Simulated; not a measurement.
Input (CAM-B3LYP/def2-TZVPD):

Input for the program:
```yaml
crystal:
  periodic: [false, false, false]
  atoms:
    - {symbol: C, position_ang: [-0.42098647, -1.20903847, -1.56562105]}
    - {symbol: Ge, position_ang: [-0.01305641, -0.09091755, -0.10501566]}
    - {symbol: C, position_ang: [-0.02206094, 1.84642163, -0.62305477]}
    - {symbol: C, position_ang: [-1.37613567, -0.24696648, 1.35765053]}
    - {symbol: C, position_ang: [1.72304384, -0.19651190, 0.97023745]}
    - {symbol: H, position_ang: [-0.47258032, -2.26620230, -1.27828870]}
    - {symbol: H, position_ang: [0.28920614, -1.08848686, -2.39261012]}
    - {symbol: H, position_ang: [0.16346384, 2.49336925, 0.23927464]}
    - {symbol: H, position_ang: [-0.98671575, 2.10679759, -1.06277354]}
    - {symbol: H, position_ang: [0.75338344, 2.03872001, -1.36950103]}
    - {symbol: H, position_ang: [-2.37012009, -0.03193385, 0.96083434]}
    - {symbol: H, position_ang: [-1.38358367, -1.26501312, 1.75639887]}
    - {symbol: H, position_ang: [-1.16323459, 0.44230467, 2.17993460]}
    - {symbol: H, position_ang: [1.82528644, -1.19434196, 1.40628181]}
    - {symbol: H, position_ang: [2.57693369, -0.03230166, 0.30679177]}
    - {symbol: H, position_ang: [1.76260130, 0.54302117, 1.77888551]}
basis:
  gaussian:
    orbitals: def2-TZVPD
hamiltonian:
  xc: {name: CAM-B3LYP}
total_charge: -1
output: {forces: true}
```

End of the output:

```
integrals: 0.40 GiB planned
1671 factors; their error is unknown
integrals: 0.44 GiB planned
779 factors; integrals over basis functions are off by at most 3.7e-6 eV
0.43 GiB of the device are held for the grids
2.40 GiB of device memory are held for the factors and their scratch space
mean field: 2.25 GiB planned
mean field evaluation 1: about -60837.1497 eV, gradient 7.0e1 eV
mean field evaluation 2: about -60834.0132 eV, gradient 7.6e1 eV
mean field evaluation 4: about -60847.5601 eV, gradient 3.8e0 eV
mean field evaluation 8: about -60847.5931 eV, gradient 6.3e-2 eV
mean field evaluation 16: about -60847.7348 eV, gradient 2.1e-4 eV
mean field -60847.73475381 eV, -2236.1130081267 hartree, gradient 7.2e-5 eV, S^2 0.000000; 0 other end points of the search recorded, 0 dependent functions left out
the calculation of the forces begins
reference -60847.73493656 eV, -2236.1130148424 hartree; 34, 34 occupied and 267, 267 virtual orbitals, 1671 factors
Total energy: -60847.73493656 eV, -2236.1130148424 hartree
Atom 0 at    -0.420986    -1.209038    -1.565621 Å, force     0.208986     0.026473     0.170849 eV/Å
Atom 1 at    -0.013056    -0.090918    -0.105016 Å, force    -0.043055     0.171603     0.151931 eV/Å
Atom 2 at    -0.022061     1.846422    -0.623055 Å, force     0.007217    -0.168672     0.039400 eV/Å
Atom 3 at    -1.376136    -0.246966     1.357651 Å, force     0.119765     0.005325    -0.125231 eV/Å
Atom 4 at     1.723044    -0.196512     0.970237 Å, force    -0.154384    -0.033287    -0.140723 eV/Å
Atom 5 at    -0.472580    -2.266202    -1.278289 Å, force    -0.033740     0.045310    -0.038716 eV/Å
Atom 6 at     0.289206    -1.088487    -2.392610 Å, force    -0.067355    -0.006658     0.010455 eV/Å
Atom 7 at     0.163464     2.493369     0.239275 Å, force    -0.005540    -0.023626    -0.030329 eV/Å
Atom 8 at    -0.986716     2.106798    -1.062774 Å, force     0.031541    -0.007637     0.013665 eV/Å
Atom 9 at     0.753383     2.038720    -1.369501 Å, force    -0.028163    -0.004468     0.021626 eV/Å
Atom 10 at    -2.370120    -0.031934     0.960834 Å, force     0.031633    -0.007495     0.013531 eV/Å
Atom 11 at    -1.383584    -1.265013     1.756399 Å, force    -0.004038     0.032830    -0.013664 eV/Å
Atom 12 at    -1.163235     0.442305     2.179935 Å, force    -0.006372    -0.024912    -0.029113 eV/Å
Atom 13 at     1.825286    -1.194342     1.406282 Å, force     0.001241     0.035504    -0.011685 eV/Å
Atom 14 at     2.576934    -0.032302     0.306792 Å, force    -0.025242    -0.005439     0.027053 eV/Å
Atom 15 at     1.762601     0.543021     1.778886 Å, force    -0.032493    -0.034853    -0.059049 eV/Å
Dipole moment:     0.328688     0.536872     0.792116 e Å
```

It need not be the lowest isomer of its formula. Whether it binds its extra electron was not tested at this geometry.
